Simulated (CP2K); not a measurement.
# Convergence study of shifted k-point meshes for CaF₂ (I4mm, 3 atoms in the cell)

```
CaF2
1.0
    3.88011     0.00000     0.00000
    1.94005     3.36027     0.00000
    1.94005     1.12009     3.16809
Ca F
1 2
Direct
  0.00911   0.00911   0.99089
  0.25000   0.25000   0.25000
  0.75000   0.75000   0.75000
```

Level of theory: PBE, GPW, DZVP-MOLOPT-SR-GTH basis, GTH-PBE potentials (GTH_POTENTIALS) run with CP2K.

Base settings: CUTOFF = 550 Ry; REL_CUTOFF = 50 Ry; SMEAR/METHOD = FERMI_DIRAC; ELECTRONIC_TEMPERATURE = 232.09 K; KPOINTS/SCHEME = MACDONALD 4 4 4 0.125 0.125 0.125; XC_FUNCTIONAL = PBE; Ca/BASIS_SET = DZVP-MOLOPT-SR-GTH; Ca/POTENTIAL = GTH-PBE-q10; F/BASIS_SET = DZVP-MOLOPT-SR-GTH; F/POTENTIAL = GTH-PBE-q7.

Shifted meshes do not hold Γ, so a gap read on them misses any band edge there.

Only quantities that move along the ladder and can be compared are tabulated.

The starting cell has typed, rounded lattice constants, without a prior relaxation at this level. Its lattice was rescaled by up to half a per cent. One atom was moved a little off its site on purpose. Values carry the incompleteness of an atom-centred basis.

```csv
KPOINTS/SCHEME,free energy less the last step's (meV/atom),largest difference of a force vector from the last step's (eV/Å),gap on the mesh (eV)
MONKHORST-PACK 2 2 2,-1.05,0.040,8.947
MACDONALD 3 3 3 0.1666666667 0.1666666667 0.1666666667,-0.01,0.001,8.108
MONKHORST-PACK 4 4 4,0.00,0.000,7.743
MACDONALD 5 5 5 0.1 0.1 0.1,0.00,0.000,7.563
MONKHORST-PACK 6 6 6,0.00,0.000,7.463
MACDONALD 7 7 7 0.07142857143 0.07142857143 0.07142857143,0.00,0.000,7.401
MONKHORST-PACK 8 8 8,0.00,0.000,7.360
MACDONALD 9 9 9 0.05555555556 0.05555555556 0.05555555556,0.00,0.000,7.333
MONKHORST-PACK 10 10 10,0.00,0.000,7.313
MACDONALD 11 11 11 0.04545454545 0.04545454545 0.04545454545,0.00,0.000,7.298
MONKHORST-PACK 12 12 12,0.00,0.000,7.286
```

Coarsest KPOINTS/SCHEME that holds the forces within 0.01 eV/Å of the last step, with all finer ones: MACDONALD 3 3 3 0.1666666667 0.1666666667 0.1666666667; the step before is off by 0.040 eV/Å.

Coarsest KPOINTS/SCHEME that holds the free energy within 0.5 meV/atom of the last step, with all finer ones: MACDONALD 3 3 3 0.1666666667 0.1666666667 0.1666666667; the step before is off by 1.0 meV/atom.
